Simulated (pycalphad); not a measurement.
# Freezing of Mg-Zn alloys with rising Zn

CALPHAD calculation (pycalphad, COST 507 light-alloy database (1999)), 1 atm. The data set is of 1999 and partly superseded. Phase fractions are per mole of atoms.

Scheil-Gulliver runs (no diffusion in the solid, steps of 2 K) beside full equilibrium.

| alloy | liquidus (K) | Scheil, half solid (K) | Scheil, 80 % solid (K) | Scheil, invariant end (K) | liquid left at that end | equilibrium solidus (K) |
|---|---|---|---|---|---|---|
| Mg-7.13Zn (at.%) | 864 | 805 | 614 | 614 | 0.20 | 614 |
| Mg-9.5Zn (at.%) | [?] | [?] | at the invariant end | 614 | [?] | 614 |
| Mg-14.25Zn (at.%) | 797 | 649 | at the invariant end | 614 | 0.42 | 614 |

**Question.** Some entries are withheld; supply them.

**Answer.** 
- Mg-9.5Zn (at.%), liquidus (K): 843
- Mg-9.5Zn (at.%), Scheil, half solid (K): 759
- Mg-9.5Zn (at.%), liquid left at that end: 0.27
